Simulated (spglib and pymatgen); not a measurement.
Simulated powder pattern, Cu Kα1, λ = 1.54056 Å (kinematic, ideal powder, no thermal factors, no anomalous dispersion; the 14 strongest lines at most, above 1 %, up to 2θ = 90°):

```json
[
 {"2θ (°)": "21.16", "I/Imax (%)": "37"},
 {"2θ (°)": "25.07", "I/Imax (%)": "99"},
 {"2θ (°)": "27.24", "I/Imax (%)": "56"},
 {"2θ (°)": "30.57", "I/Imax (%)": "82"},
 {"2θ (°)": "30.61", "I/Imax (%)": "36"},
 {"2θ (°)": "33.03", "I/Imax (%)": "36"},
 {"2θ (°)": "34.10", "I/Imax (%)": "28"},
 {"2θ (°)": "37.36", "I/Imax (%)": "63"},
 {"2θ (°)": "39.93", "I/Imax (%)": "100"},
 {"2θ (°)": "39.96", "I/Imax (%)": "44"},
 {"2θ (°)": "42.79", "I/Imax (%)": "38"},
 {"2θ (°)": "45.80", "I/Imax (%)": "30"},
 {"2θ (°)": "51.45", "I/Imax (%)": "26"},
 {"2θ (°)": "61.04", "I/Imax (%)": "22"}
]
```

Question: Which structure gives this pattern?
(A) NdCrB4, Pbam (No. 55), a = 6.0358 Å, b = 11.6740 Å, c = 3.5491 Å, α = β = γ = 90.00°
(B) Nd(FeB)4, P4₂/n, origin choice 1 (No. 86), a = b = 7.0554 Å, c = 3.8089 Å, α = β = γ = 90.00°
(C) NdCrS3, Pnma (No. 62), a = 7.8150 Å, b = 3.7819 Å, c = 13.0541 Å, α = β = γ = 90.00°
(D) Nd(BO2)3, C2/c (No. 15), a = 9.7850 Å, b = 8.1047 Å, c = 6.3502 Å, α = γ = 90.00°, β = 126.42°

Answer: A, NdCrB4, Pbam (No. 55), a = 6.0358 Å, b = 11.6740 Å, c = 3.5491 Å, α = β = γ = 90.00°

Other candidates: NdCrS3, DFT-relaxed, Materials Project mp-15931; Nd(FeB)4, DFT-relaxed, Materials Project mp-1106404; Nd(BO2)3, DFT-relaxed, Materials Project mp-3615.

Structure: Materials Project mp-1190818, relaxed with DFT. Worked out with spglib and pymatgen to 0.01 Å.
